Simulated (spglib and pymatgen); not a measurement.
**SrTeH2O4 in P2₁/c**

```cif
data_H8O16Sr4Te4
_chemical_formula_sum 'Sr4 Te4 H8 O16'
_space_group_name_H-M_alt 'P21/c'
_space_group_IT_number 14
_space_group_name_Hall '-P 2ybc'
_cell_length_a 7.97914
_cell_length_b 7.25689
_cell_length_c 8.40404
_cell_angle_alpha 90.000
_cell_angle_beta 107.273
_cell_angle_gamma 90.000
loop_
_atom_site_label
_atom_site_type_symbol
_atom_site_symmetry_multiplicity
_atom_site_Wyckoff_symbol
_atom_site_fract_x
_atom_site_fract_y
_atom_site_fract_z
_atom_site_occupancy
Sr1 Sr 4 e 0.60080 0.36100 0.33700 1
Te1 Te 4 e 0.21910 0.17240 0.49370 1
H1 H 4 e 0.19370 0.55740 0.29510 1
H2 H 4 e 0.01380 0.58600 0.33860 1
O1 O 4 e 0.43530 0.19710 0.05030 1
O2 O 4 e 0.30610 0.52270 0.14810 1
O3 O 4 e 0.22150 0.07250 0.28680 1
O4 O 4 e 0.85610 0.08740 0.11210 1
```

Problem. Decompose the zone-centre vibrations into irreducible representations and say which are IR or Raman active.

Solution. Point group 2/m, 32 atoms in the primitive cell, 96 modes. Γ = 24Ag + 24Bg + 24Au + 24Bu. Acoustic: Au + 2Bu. IR active: 23Au + 22Bu. Raman active: 24Ag + 24Bg. Silent: none. (Labels as in phonopy's character tables, standard setting.)

Structure: Materials Project mp-1200674, relaxed with DFT. By spglib and pymatgen, symprec 0.01 Å.
